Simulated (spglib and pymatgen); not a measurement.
Simulated powder pattern, Cu Kα1, λ = 1.54056 Å (kinematic, ideal powder, no thermal factors, no anomalous dispersion; the 14 strongest lines at most, above 1 %, up to 2θ = 90°):

| 2θ (°) | I/Imax (%) |
|---|---|
| 12.86 | 100 |
| 15.49 | 11 |
| 28.32 | 10 |
| 29.13 | 17 |
| 30.51 | 53 |
| 31.27 | 12 |
| 33.88 | 64 |
| 34.58 | 15 |
| 35.59 | 14 |
| 38.79 | 13 |
| 39.52 | 26 |
| 43.13 | 31 |
| 48.20 | 19 |
| 50.21 | 10 |

### Question
Pick the candidate that matches the pattern.
A) Ta2B2Os, P4/mnc (No. 128), a = b = 5.9093 Å, c = 6.9103 Å, α = β = γ = 90.00°
B) TaTeBr9, P2₁/m (No. 11), a = 6.7870 Å, b = 11.6715 Å, c = 10.1757 Å, α = γ = 90.00°, β = 103.80°
C) Ta(NiTe)2, Pnma (No. 62), a = 6.4713 Å, b = 3.5765 Å, c = 18.0238 Å, α = β = γ = 90.00°
D) TaTe4Os, Pmn2₁ (No. 31), a = 3.7731 Å, b = 12.5684 Å, c = 13.7570 Å, α = β = γ = 90.00°

### Answer
D, TaTe4Os, Pmn2₁ (No. 31), a = 3.7731 Å, b = 12.5684 Å, c = 13.7570 Å, α = β = γ = 90.00°

Other candidates: Ta2B2Os, DFT-relaxed, Materials Project mp-1189186; TaTeBr9, DFT-relaxed, Materials Project mp-29716; Ta(NiTe)2, DFT-relaxed, Materials Project mp-28667.

Structure: Materials Project mp-1190784, relaxed with DFT. Worked out with spglib and pymatgen to 0.01 Å.
